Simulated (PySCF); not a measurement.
Gas-phase reaction: 2 SiCl₃ + Si(NH₂)₄ ⇌ 2 SiCl₃NH₂ + N₂ + SiH₄

Method: PySCF energies plus ideal-gas RRHO corrections (1 bar). † marks an energy on the PBE0/def2-TZVP geometry and frequencies; other levels use their own. MP2 freezes the core. 6-31G* has spherical d functions here. Open shells (unrestricted): SiCl₃ (multiplicity 2); the rest are closed-shell singlets. B3LYP is the form with VWN-RPA correlation. Si(NH₂)₄, SiCl₃NH₂: computed as isolated molecules; such fragments, hydroxides, amides, oligomers or adducts are transient or little studied in the gas. MP2 isn't extrapolated to the basis-set limit.

| level | ΔH°(298 K), kJ |
|---|---|
| B3LYP/6-31G* | -178 |
| B3LYP/def2-TZVP† | … |
| HF/def2-TZVP† | … |
| MP2/def2-SVP† | … |
| MP2/def2-TZVPP† | -160 |
| PBE/def2-TZVP† | -106 |
| r2SCAN/def2-TZVP† | … |
| LDA/def2-TZVP† | -49 |
| ωB97X-V/def2-TZVP† | -164 |

Q: Some entries are withheld; supply them.

A: 
- B3LYP/def2-TZVP†, ΔH°(298 K), kJ: -138
- HF/def2-TZVP†, ΔH°(298 K), kJ: -156
- MP2/def2-SVP†, ΔH°(298 K), kJ: -233
- r2SCAN/def2-TZVP†, ΔH°(298 K), kJ: -97
